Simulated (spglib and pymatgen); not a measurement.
**TlPPd5 structure problem**

A powder of TlPPd$_{5}$ is tetragonal.

Simulated powder pattern, Cu Kα1, λ = 1.54056 Å (kinematic, ideal powder, no thermal factors, no anomalous dispersion; the 18 strongest lines at most, above 1 %, up to 2θ = 90°):

| 2θ (°) | I/Imax (%) |
|---|---|
| 12.52 | 16 |
| 25.71 | 11 |
| 34.34 | 63 |
| 38.18 | 28 |
| 41.03 | 100 |
| 45.65 | 47 |
| 47.53 | 2.8 |
| 51.71 | 5.3 |
| 53.13 | 3.3 |
| 60.98 | 27 |
| 62.02 | 3.7 |
| 66.54 | 15 |
| 71.42 | 8.0 |
| 75.22 | 17 |
| 77.07 | 12 |
| 79.39 | 12 |
| 81.23 | 26 |
| 88.99 | 4.7 |

Problem. Index the lines and give the lattice centring and cell parameters.

Solution. Centring P, a = 3.971 Å, b = 3.971 Å, c = 7.065 Å, α = 90.00°, β = 90.00°, γ = 90.00°. Lines: 12.52° (001), 25.71° (101), 34.34° (111), 38.18° (003), 41.03° (112), 45.65° (200), 47.53° (201), 51.71° (004), 53.13° (211), 60.98° (203), 62.02° (114), 66.54° (220), 71.42° (204), 75.22° (115), 77.07° (311), 79.39° (223), 81.23° (312), 88.99° (224). The structure behind the pattern has space group P4/mmm (No. 123); the lines alone need not fix it.

Coordinates from mp-1025348 of the Materials Project (computed, not measured). Analysis: spglib and pymatgen, 0.01 Å.
